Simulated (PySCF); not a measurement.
Gas-phase reaction: Si₂H₅ + 3 Si ⇌ 5 SiH

Energies from PySCF, thermal terms from the rigid-rotor harmonic-oscillator model, ideal gas at 1 bar. † marks an energy on the PBE0/def2-TZVP geometry and frequencies; other levels use their own. CCSD(T) freezes the core. 6-31G* has spherical d functions here. Open shells (unrestricted): Si₂H₅ (multiplicity 2), Si (multiplicity 3), SiH (multiplicity 2). Spin-orbit splitting is ignored; it lowers the true energy and changes the entropy of Si, SiH. B3LYP is the form with VWN-RPA correlation. Si₂H₅: computed as isolated molecules; such fragments, hydroxides, amides, oligomers or adducts are transient or little studied in the gas. CCSD(T) isn't extrapolated to the basis-set limit.

CCSD(T)/def2-SVP† gives ΔH°(298 K) = 279 kJ.

### Question
What do BLYP/def2-TZVP†, B3LYP/6-31G*, PBE0/def2-QZVP† give?

### Answer
BLYP/def2-TZVP†: 215 kJ; B3LYP/6-31G*: 249 kJ; PBE0/def2-QZVP†: 290 kJ. For scale, ΔH°(298 K) is 279 kJ at this level, 251 kJ at ωB97M-V/def2-TZVP†, and runs from 168 to 326 kJ over the 20 levels computed.
